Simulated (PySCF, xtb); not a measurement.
Si(Cl)2(Br)(Me) (CH3BrCl2Si), SMILES [Si](C)(Br)(Cl)Cl.

Geometry: TPSSh-D3(BJ)/def2-SVP.

Level of theory: IEF-PCM-B3LYP/def2-SVP (PySCF 2.14.0).

The values are the electrostatic part of the solvation free energy, E(continuum) − E(gas) at the gas-phase geometry, in a cavity of scaled van der Waals radii (PySCF's table); cavitation and dispersion terms are not included. In vacuum the orbital gap is 8.02 eV. The dipole moment in vacuum is 1.98 D.

| solvent | ε | ΔG(elec) (kcal/mol) | dipole (D) | gap (eV) |
|---|---|---|---|---|
| water | 78.36 | -2.2 | 2.57 | 8.08 |
| toluene | 2.37 | -1.0 | 2.25 | 8.05 |
| tetrahydrofuran | 7.43 | -1.8 | 2.45 | 8.07 |

For comparison, GFN2-xTB/ALPB(water) (xtb, at the GFN2-xTB geometry, all terms of that model) gives -1.6 kcal/mol.
